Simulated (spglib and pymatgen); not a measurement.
La2Ga5Au3 structure problem

```cif
data_Au3Ga5La2
_chemical_formula_sum 'La2 Ga5 Au3'
_space_group_name_H-M_alt 'P-4m2'
_space_group_IT_number 115
_space_group_name_Hall 'P -4 -2'
_cell_length_a 4.47965
_cell_length_b 4.47965
_cell_length_c 10.96501
_cell_angle_alpha 90.000
_cell_angle_beta 90.000
_cell_angle_gamma 90.000
loop_
_atom_site_label
_atom_site_type_symbol
_atom_site_symmetry_multiplicity
_atom_site_Wyckoff_symbol
_atom_site_fract_x
_atom_site_fract_y
_atom_site_fract_z
_atom_site_occupancy
La1 La 2 g 0.50000 0.00000 0.25704 1
Ga1 Ga 1 b 0.50000 0.50000 0.00000 1
Ga2 Ga 1 a 0.00000 0.00000 0.00000 1
Ga3 Ga 2 g 0.00000 0.50000 0.12770 1
Ga4 Ga 1 d 0.00000 0.00000 0.50000 1
Au1 Au 2 g 0.00000 0.50000 0.35588 1
Au2 Au 1 c 0.50000 0.50000 0.50000 1
```

### Question
Compute the powder pattern for Cu Kα1 radiation (λ = 1.54056 Å).

### Answer
Simulated powder pattern, Cu Kα1, λ = 1.54056 Å (kinematic, ideal powder, no thermal factors, no anomalous dispersion; the 30 strongest lines at most, above 1 %, up to 2θ = 90°):

```csv
2θ (°),d (Å),I/Imax (%),hkl
8.06,10.965,68,(001)
19.80,4.480,4.1,(100)
21.41,4.147,17,(101)
25.66,3.469,18,(102)
28.15,3.168,18,(110)
31.57,2.832,52,(103)
32.62,2.743,100,(112)
37.54,2.394,19,(113)
40.23,2.240,70,(200)
41.10,2.195,6.8,(201)
43.63,2.073,32,(114)
46.02,1.971,5.0,(211)
46.04,1.970,37,(105)
48.33,1.882,6.9,(212)
52.01,1.757,25,(213)
58.20,1.584,23,(220)
58.24,1.583,4.8,(116)
62.77,1.479,30,(215)
65.88,1.417,3.3,(310)
65.91,1.416,4.2,(206)
67.73,1.382,5.8,(303)
68.34,1.372,23,(312)
68.39,1.371,5.2,(008)
71.35,1.321,6.3,(313)
75.48,1.258,12,(314)
77.23,1.234,8.2,(305)
81.81,1.176,7.0,(323)
82.43,1.169,12,(208)
85.83,1.131,3.9,(218)
86.91,1.120,7.8,(400)
```

Coordinates from mp-1223453 of the Materials Project (computed, not measured). Worked out with spglib and pymatgen to 0.01 Å.
